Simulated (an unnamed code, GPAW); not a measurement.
# STM contrast on 1T-SnTe2 under 1T-VClI, AB, part 2 of 3

Wanted: filled- and empty-state images of 1T-SnTe2 under 1T-VClI, AB, with its work function.

GPAW 26.7.0 and the unnamed code; unnamed-code plane waves; layer without images along its normal, relaxation of atoms and in-plane cell, with D3(BJ) dispersion; PAW set soft_1 (the session's first sound run).

So far. Step 2 (Relaxing the atoms): The relaxation lowered the energy of the cell by 2.01 eV.

### Step 3. The slab's potential

The work function is the vacuum plateau of the electrostatic potential less the Fermi level; a dipole layer lets the two faces have plateaus of their own.

This step: GPAW, PAW setups; slab in vacuum (GPAW 26.7.0).

The cell differs from the one that the last finished run ended in (c 42.516 → 25.847 Å).

File run.py:

```python
import json
import numpy as np
from ase import Atoms
from ase.dft.stm import STM
from gpaw import GPAW, PW

slab = Atoms(
    ['Te', 'Sn', 'Te', 'I', 'V', 'Cl'],
    positions=[
        [1.98586, 1.14654, 8.00000],
        [-0.00000, 0.00000, 9.82365],
        [0.00000, 2.29307, 11.64855],
        [0.00000, -0.00000, 15.04450],
        [0.00000, 2.29307, 16.65174],
        [1.98586, 1.14654, 17.84663]],
    cell=[[3.97172, -0.0, 0.0], [-1.98586, 3.43961, -0.0], [0.0, 0.0, 25.8466]],
    pbc=[True, True, False],
    magmoms=[0.0, 0.0, 0.0, 0.0, 1.0, 0.0])

slab.calc = GPAW(mode=PW(400), xc='PBE', kpts={'size': (9, 9, 1), 'gamma': True},
                 occupations={'name': 'fermi-dirac', 'width': 0.05}, nbands='200%',
                 convergence={'density': 1e-05}, maxiter=200,
                 poissonsolver={'dipolelayer': 'xy'},
                 symmetry={'tolerance': 1e-3}, txt='slab.txt')
result = {}
energy = slab.get_potential_energy()
fermi = slab.calc.get_fermi_level()
v = slab.calc.get_electrostatic_potential().mean((0, 1)) - fermi
n = slab.calc.get_pseudo_density().mean((0, 1))
L = slab.cell[2, 2]
z = np.arange(len(v)) * L / len(v)
low, high = slab.positions[:, 2].min(), slab.positions[:, 2].max()
below, above = np.interp([low - 5.8, high + 5.8], z, v)
slopes = [np.interp(x, z, np.gradient(v, z)) for x in (low - 5.8, high + 5.8)]
eps = np.array([[slab.calc.get_eigenvalues(k, s) for k in range(len(slab.calc.get_ibz_k_points()))]
                for s in range(slab.calc.get_number_of_spins())]) - fermi
top, bottom = eps[eps < 0].max(), eps[eps > 0].min()
dipole = slab.get_dipole_moment()[2]
print(f'energy {energy:.4f} eV, Fermi level {fermi:.4f} eV, dipole {dipole:.5f} e A')
print(f'potential 5.8 A off the faces, from the Fermi level: lower {below:.4f} eV, upper {above:.4f} eV')
print(f'slope of the potential there: lower {slopes[0]:.5f}, upper {slopes[1]:.5f} eV/A')
print(f'nearest levels on the mesh: {top:.4f} and {bottom:.4f} eV')
print('magnetic moment', round(slab.get_magnetic_moment(), 3))
result.update(energy=energy, fermi=fermi, dipole=dipole, below=below, above=above, slopes=slopes, edges=[top, bottom],
              z=z.tolist(), v=v.tolist(), n=n.tolist(), positions=slab.positions.tolist(),
              forces=slab.get_forces(apply_constraint=False).tolist(), moments=slab.get_magnetic_moments().tolist())

# Images need the states of the whole zone, up to time reversal
slab.calc = slab.calc.fixed_density(symmetry={'point_group': False}, txt='states.txt', nbands='320%',
                                    convergence={'bands': 'CBM+2.3'})
stm = STM(slab)
result['stm'] = []
for bias in [-1.5, 2.0]:
    height = high + 3.5
    current = stm.get_averaged_current(bias, height)
    x, y, h = stm.scan(bias, current)
    i, f = divmod(height / L * stm.ldos.shape[2], 1)
    I = abs((1 - f) * stm.ldos[:, :, int(i)] + f * stm.ldos[:, :, int(i) + 1])
    print(f'bias {bias} V: mean current at 3.5 A {current:.4e}, corrugation {np.ptp(h):.4f} A')
    result['stm'].append(dict(bias=bias, current=current, h=(h - high).tolist(), I=I.tolist()))
json.dump(result, open('result.json', 'w'))
```

On the command line:

```
> OMP_NUM_THREADS=1 OPENBLAS_NUM_THREADS=1 python run.py
```

What it wrote:

```text
energy -24.5030 eV, Fermi level 0.2966 eV, dipole -0.00412 e A
potential 5.8 A off the faces, from the Fermi level: lower 4.7752 eV, upper 4.8218 eV
slope of the potential there: lower 0.00001, upper -0.00002 eV/A
nearest levels on the mesh: -0.1281 and 0.0374 eV
magnetic moment 2.972
bias -1.5 V: mean current at 3.5 A 2.9730e-06, corrugation 0.5039 A
bias 2.0 V: mean current at 3.5 A 1.3978e-05, corrugation 0.1006 A
```

This step gave:

* dipole along the normal: -0.004115 e·Å
* levels nearest the Fermi level on the mesh: -0.1281, 0.03743 eV from the Fermi level
* upper work function: 4.822 eV
* lower work function: 4.775 eV
* site moments: -2.02e-4, 4.15e-4, -0.001054, -0.04540, 2.520, -0.008230 μB
* corrugation -1.5: 0.5039 Å
* corrugation 2: 0.1006 Å
* sum of the site moments: 2.466 μB

The electrostatic potential energy of an electron (without an applied field's), less the Fermi level, planar mean oscillates, so the rows of the table below give means over windows of 1 Å about each position, cut where the curve ends. Its maxima inside the range that stand out by 2 % of the span (Å: eV): 8.9: -3.09, 10.8: -3.14, 13.4: 3.72, 15.9: -4.03, 17.2: -5.51. Its minima: 8.0: -15.5, 9.8: -13.7, 11.6: -15.6, 15.1: -17.1, 16.7: -8.65, 17.8: -12.0.

The electrostatic potential energy of an electron (without an applied field's), less the Fermi level, planar mean by z; means over each step:

```
z (Å)  electrostatic potential energy of an electron (without an applied field's), less the Fermi level, planar mean (eV)
    0                                                                                                                4.78
    1                                                                                                                4.78
    2                                                                                                                4.78
    3                                                                                                                4.78
    4                                                                                                                4.77
    5                                                                                                                4.76
    6                                                                                                                4.50
    7                                                                                                               0.667
    8                                                                                                               -12.0
    9                                                                                                               -5.20
   10                                                                                                               -10.4
   11                                                                                                               -6.70
   12                                                                                                               -9.15
   13                                                                                                                2.81
   14                                                                                                               0.719
   15                                                                                                               -13.2
   16                                                                                                               -5.79
   17                                                                                                               -7.12
   18                                                                                                               -7.28
   19                                                                                                                3.67
   20                                                                                                                4.78
   21                                                                                                                4.82
   22                                                                                                                4.82
   23                                                                                                                4.82
   24                                                                                                                4.82
   25                                                                                                                4.82
```

The pseudo valence density, planar mean oscillates, so the rows of the table below give means over windows of 1 Å about each position, cut where the curve ends. Its maxima inside the range that stand out by 2 % of the span (Å: e/Å³): 7.5: 0.238, 9.9: 1.03, 12.1: 0.231, 14.6: 0.273, 16.6: 1.13. Its minima: 8.0: 0.0879, 11.6: 0.0893, 13.4: 0.0390, 15.1: 0.146.

Table of pseudo valence density, planar mean by z; means over each step:

```
z (Å)  pseudo valence density, planar mean (e/Å³)
    4                                      4.5e-5
    5                                      7.6e-4
    6                                      0.0122
    7                                       0.129
    8                                       0.178
    9                                       0.348
   10                                       0.729
   11                                       0.263
   12                                       0.176
   13                                      0.0752
   14                                       0.136
   15                                       0.226
   16                                       0.468
   17                                       0.728
   18                                       0.339
   19                                      0.0695
   20                                     0.00273
   21                                      9.9e-5
```

Tip height over the top atom over a1 and a2. Sample bias -1.5 V, constant current at the mean current 3.5 Å over the top atom.

Ten even steps from '0' (3.25 Å) to '9' (3.75 Å):
```
00012334455443321000
00112333444333211000
11122323333232211111
22223222222232222232
33322222222223333333
43322222222233444444
54332222223345555555
54432222234456666666
65432222345677777777
65432223456778888877
64322223467888998887
54323234577899999877
53322335678899998876
43222345678999998765
32112345678999987654
21112345678898876543
10012345678888765432
00013345677877654331
00012345677776543210
00012345566655432100
```
Columns: a1 from 0 to 0.95; rows upwards: a2 from 0 to 0.95.

Local density of states summed over the bias window over a1 and a2. Sample bias -1.5 V, constant height 3.5 Å over the top atom.

Values in units of 1e-6 arbitrary, 12 rows by 16 columns, each cell a mean:
```
1.6 1.7 2.0 2.2 2.4 2.6 2.8 2.9 2.9 2.7 2.5 2.4 2.1 1.9 1.7 1.6
2.0 2.0 2.1 2.2 2.2 2.2 2.3 2.4 2.3 2.3 2.3 2.2 2.1 2.0 2.0 2.0
2.4 2.3 2.3 2.2 2.1 2.1 2.2 2.1 2.1 2.2 2.3 2.3 2.4 2.4 2.5 2.4
2.8 2.6 2.3 2.1 2.1 2.3 2.2 2.1 2.2 2.4 2.7 2.8 2.9 3.0 3.0 2.9
3.2 2.8 2.4 2.2 2.2 2.2 2.2 2.3 2.7 3.1 3.4 3.6 3.8 3.8 3.7 3.5
3.4 2.9 2.4 2.1 2.0 2.1 2.4 2.8 3.5 4.0 4.3 4.6 4.8 4.6 4.4 4.0
3.3 2.7 2.3 2.2 2.2 2.4 2.9 3.5 4.3 4.7 5.0 5.2 5.2 5.0 4.6 4.0
2.9 2.5 2.3 2.2 2.4 2.7 3.3 4.0 4.7 5.1 5.3 5.3 5.2 4.9 4.3 3.6
2.5 2.2 2.1 2.2 2.5 2.9 3.5 4.3 5.0 5.2 5.3 5.2 5.0 4.4 3.6 3.0
2.1 1.9 1.9 2.2 2.6 3.0 3.6 4.3 4.8 5.0 4.9 4.7 4.1 3.4 2.8 2.5
1.7 1.7 1.9 2.3 2.6 2.9 3.5 4.0 4.4 4.4 4.2 3.8 3.1 2.7 2.4 2.1
1.5 1.6 1.9 2.2 2.5 2.9 3.2 3.6 3.7 3.6 3.3 2.9 2.5 2.3 2.0 1.6
```
Columns: a1 from 0 to 0.95; rows upwards: a2 from 0 to 0.95.

Tip height over the top atom over a1 and a2. Sample bias 2 V, constant current at the mean current 3.5 Å over the top atom.

Ten even steps from '0' (3.45 Å) to '9' (3.55 Å):
```
00111345544554311100
01112345555543211100
01111345665431111000
12212245654221221111
23332344443233323333
44444433344444445554
55555433455555556655
65566434665566666666
54565445654566666666
54554345545677777776
55542245556778888776
65432345666789998766
54311345667899998766
43212345667899987665
21111245667899876654
11111356667888766653
01101356667777666531
00001355666766655310
00001345666666543100
10001245655565421000
```
Columns: a1 from 0 to 0.95; rows upwards: a2 from 0 to 0.95.

Local density of states summed over the bias window over a1 and a2. Sample bias 2 V, constant height 3.5 Å over the top atom.

Ten even steps from '_' (1.26 × 1e-5 arbitrary) to '@' (1.56 × 1e-5 arbitrary):
```
__......::--==++++====++++==--::......__
__..::::::--==++++++++++==--::::::..____
....::..::--==++****++==--::..::....____
..::::::::--==++**++==--::::::::........
::----------========----------::--------
============------================++====
++++++++++==----==++++++++++++++++++++++
++++++****==--==****++++++**++++++++++**
++==++**++====++**++==++****************
====++++==--==++++====++****######****++
++++++==----==++++++++**####%%%%####**++
++++==--::--==++++****##%%@@@@@@%%##****
++==--::::--==++++****##@@@@@@@@##****++
==--::..::--==++++**##%%@@@@@@%%##**++++
::::....::::==++++**##%%@@@@%%##**++++==
....::....--==++++**####%%####**++++==--
__....__..--++++++****####****++++++--..
__..____..--==++++**********++++==--..__
________..--==++++++++++++++++==--..____
________..::==++++++==++++++==::..______
```
Columns: a1 from 0 to 0.95; rows upwards: a2 from 0 to 0.95.

Force by atom:

```
atom  x (eV/Å)  y (eV/Å)  z (eV/Å)    size
 Te1    0.0000    0.0000   -0.0704  0.0704
 Sn2    0.0000    0.0000   -0.0409  0.0409
 Te3    0.0000    0.0000   -0.0477  0.0477
  I4    0.0000    0.0000   -0.0007  0.0007
  V5    0.0000    0.0000    0.0874  0.0874
 Cl6    0.0000    0.0000    0.0737  0.0737
```

The potential is flat to 2.2e-5 eV/Å where it is read, so the vacuum is wide enough. The geometry is the other program's minimum (found with a dispersion term); here the largest force on a free atom is 0.087 eV/Å.

(Part 2 of 3 ends here.)

[Logs are printed without paths, hosts, clocks, repeated set-up lines and the standing remarks that a program may print on its own settings, such as how far it seeks lower states.]

[Hosts, paths, dates, database ids (printed as entryN), source tags and the programs' standing remarks are cut or masked in the printed files.]
